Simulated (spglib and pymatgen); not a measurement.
# NaTm(SO$_{4}$)$_{2}$: a form to analyse

```
CELL_PARAMETERS angstrom
      4.75946     0.00000     0.00000
      0.00000     6.85034     0.00000
     -1.24350     0.00000     9.81834
ATOMIC_POSITIONS crystal
  Na 0.88410 0.75000 0.63710
  Na 0.11590 0.25000 0.36290
  Tm 0.14610 0.25000 0.82470
  Tm 0.85390 0.75000 0.17530
  S  0.35070 0.75000 0.92920
  S  0.64930 0.25000 0.07080
  S  0.66530 0.25000 0.60370
  S  0.33470 0.75000 0.39630
  O  0.66030 0.25000 0.45600
  O  0.33970 0.75000 0.54400
  O  0.36850 0.25000 0.63810
  O  0.63150 0.75000 0.36190
  O  0.76040 0.07520 0.14780
  O  0.23960 0.92480 0.85220
  O  0.23960 0.57520 0.85220
  O  0.76040 0.42480 0.14780
  O  0.66570 0.75000 0.94820
  O  0.33430 0.25000 0.05180
  O  0.26310 0.75000 0.06990
  O  0.73690 0.25000 0.93010
  O  0.17640 0.57850 0.32920
  O  0.82360 0.42150 0.67080
  O  0.82360 0.07850 0.67080
  O  0.17640 0.92150 0.32920
```

**Question.** Compute the reciprocal basis b1, b2, b3 (a_i·b_j = 2π δ_ij).

**Answer.** rows in 1/Å:
```
1.3201  0.0000  0.1672
0.0000  0.9172  0.0000
0.0000  0.0000  0.6399
```

Zone volume 0.7749 Å⁻³.

**Question.** How many irreducible k-points remain of a Γ-centred 8×6×4 mesh, with time reversal?

**Answer.** 72 of 192.

Structure: Materials Project mp-7719, relaxed with DFT. By spglib and pymatgen, symprec 0.01 Å.
